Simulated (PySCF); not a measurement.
Gas-phase reaction: 3 Ga(CH3)2NH2 + C3H6 (cyclic) → 3 GaH3.NH3 + 3 C3H4 (propyne)

Energies from PySCF, thermal terms from the rigid-rotor harmonic-oscillator model, ideal gas at 1 bar. † marks an energy on the PBE0/def2-TZVP geometry and frequencies; other levels use their own. MP2 and CCSD(T) freeze the core. 6-31G* has spherical d functions here. All species are closed-shell singlets. B3LYP is the form with VWN-RPA correlation. Ga: all electrons, no relativistic terms. Adducts (GaH3.NH3) have no counterpoise correction, and HF, PBE, BLYP, B3LYP and PBE0 lack dispersion. Ga(CH3)2NH2, GaH3.NH3: computed as isolated molecules; such fragments, hydroxides, amides, oligomers or adducts are transient or little studied in the gas. MP2 isn't extrapolated to the basis-set limit. CCSD(T) isn't extrapolated to the basis-set limit.

```json
[
 {"level": "B3LYP/6-31G*", "ΔH°(298 K), kJ": "?"},
 {"level": "CCSD(T)/def2-SVP†", "ΔH°(298 K), kJ": "620"},
 {"level": "HF/6-31G*", "ΔH°(298 K), kJ": "594"},
 {"level": "M06-2X/def2-TZVP†", "ΔH°(298 K), kJ": "753"},
 {"level": "MP2/def2-SVP†", "ΔH°(298 K), kJ": "?"},
 {"level": "PBE/def2-SVP", "ΔH°(298 K), kJ": "?"},
 {"level": "PBE/def2-TZVP†", "ΔH°(298 K), kJ": "?"},
 {"level": "ωB97X-V/def2-TZVP†", "ΔH°(298 K), kJ": "736"}
]
```

### Question
Some entries are withheld; supply them.

### Answer

- B3LYP/6-31G*, ΔH°(298 K), kJ: 660
- MP2/def2-SVP†, ΔH°(298 K), kJ: 658
- PBE/def2-SVP, ΔH°(298 K), kJ: 691
- PBE/def2-TZVP†, ΔH°(298 K), kJ: 712
